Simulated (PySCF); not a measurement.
Gas-phase reaction: Ge(OH)4 + 4 GeH2 → 3 GeH4 + 2 GeO2, at 600 K and a standard pressure of 1 bar. Level: ωB97X-V/def2-TZVP†.

Energies from PySCF, thermal terms from the rigid-rotor harmonic-oscillator model, ideal gas at 1 bar. † marks an energy on the PBE0/def2-TZVP geometry and frequencies. All species are closed-shell singlets. Ge: all electrons, no relativistic terms. Ge(OH)4, GeH2, GeO2: computed as isolated molecules; such fragments, hydroxides, amides, oligomers or adducts are transient or little studied in the gas. The harmonic model lacks anharmonicity and excited electronic states, which grow with temperature; levels with a mode under 35 cm⁻¹ are left out. Internal rotation in Ge(OH)4 is treated as a harmonic vibration of one conformer, which makes the entropy rough.

```
species       E (Ha)  H(600 K) − E (kJ/mol)  S°(600 K) (J/mol/K)
-------  -----------  ---------------------  -------------------
Ge(OH)4  -2380.27235                  211.8                449.3
GeH2     -2077.94892                   50.4                247.2
GeH4     -2079.19655                  105.8                256.4
GeO2     -2227.22268                   42.1                280.6
```
E: electronic energy; H − E holds the zero-point and thermal terms. 1 Ha = 2625.5 kJ/mol.

Problem. Work out ΔH°, ΔS°, ΔG° and log10 K from these numbers.

Solution. 1. ΔE = 3×(-2079.19655) + 2×(-2227.22268) − 1×(-2380.27235) − 4×(-2077.94892) = 0.03302 Ha = 86.7 kJ.
2. Δ(H − E) = 3×(105.8) + 2×(42.1) − 1×(211.8) − 4×(50.4) = -11.8 kJ, so ΔH° = 74.9 kJ.
3. ΔS° = 3×(256.4) + 2×(280.6) − 1×(449.3) − 4×(247.2) = -107.7 J/K; the number of gas molecules stays the same.
4. ΔG° = ΔH° − TΔS° = 74.9 − 600×(-107.7)/1000 = 139.5 kJ.
5. log10 K = −ΔG°/(RT ln 10) = -12.14, with RT ln 10 = 11.49 kJ/mol; at standard pressures the reactants are favoured.
6. A shift of 10 kJ in ΔE would move log10 K by 0.87 here.
For scale, ΔH°(298 K) is 81 kJ at this level, 131 kJ at ωB97M-V/def2-TZVP†, and runs from -43 to 291 kJ over the 20 levels computed.
